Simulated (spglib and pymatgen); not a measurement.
A powder of YMg₂ is hexagonal.

Simulated powder pattern, Fe Kα, λ = 1.93735 Å (kinematic, ideal powder, no thermal factors, no anomalous dispersion; the 18 strongest lines at most, above 1 %, up to 2θ = 90°):

| 2θ (°) | I/Imax (%) |
|---|---|
| 21.32 | 24 |
| 22.69 | 13 |
| 24.18 | 18 |
| 31.33 | 15 |
| 37.37 | 71 |
| 40.76 | 100 |
| 43.42 | 15 |
| 44.16 | 86 |
| 45.01 | 43 |
| 56.48 | 8.8 |
| 63.39 | 14 |
| 67.40 | 13 |
| 69.69 | 41 |
| 72.12 | 21 |
| 75.95 | 25 |
| 79.68 | 21 |
| 87.85 | 13 |
| 88.28 | 7.2 |

**Question.** Index the lines and give the lattice centring and cell parameters.

**Answer.** Centring P, a = b = 6.0480 Å, c = 9.8495 Å, α = β = 90.00°, γ = 120.00°. Lines: 21.32° (1 0 -1 0), 22.69° (0002), 24.18° (1 0 -1 1), 31.33° (1 0 -1 2), 37.37° (1 1 -2 0), 40.76° (1 0 -1 3), 43.42° (2 0 -2 0), 44.16° (1 1 -2 2), 45.01° (2 0 -2 1), 56.48° (2 0 -2 3), 63.39° (1 0 -1 5), 67.40° (3 0 -3 0), 69.69° (2 1 -3 3), 72.12° (3 0 -3 2), 75.95° (2 0 -2 5), 79.68° (2 2 -4 0), 87.85° (2 1 -3 5), 88.28° (2 0 -2 6). The structure behind the pattern has space group P6₃/mmc (No. 194); the lines alone need not fix it.

Coordinates from mp-11499 of the Materials Project (computed, not measured). (spglib and pymatgen; tolerance 0.01 Å.)
